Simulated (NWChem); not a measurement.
Isomers of C₂H₇BFN, each optimised at B3LYP/6-31G* with NWChem, gas phase unless a solvent is named. Flexible species stand in one conformer each, which need not be the lowest. Pople sets run with spherical d functions. Shieldings are non-relativistic GIAO values without spin-orbit effects.

A: CN(C)BF
B: CCB(N)F
C: CNB(C)F
D: CB(N)CF

```csv
quantity,A,B,C,D
"dipole (D), B3LYP/6-31G*",2.24,2.14,2.07,1.54
"highest harmonic frequency (cm⁻¹), B3LYP/6-31G*",3165,3698,3608,3676
"11B shift against boron trifluoride, B3LYP/6-31G* (ppm)",14.9,19.8,18.9,29.3
```
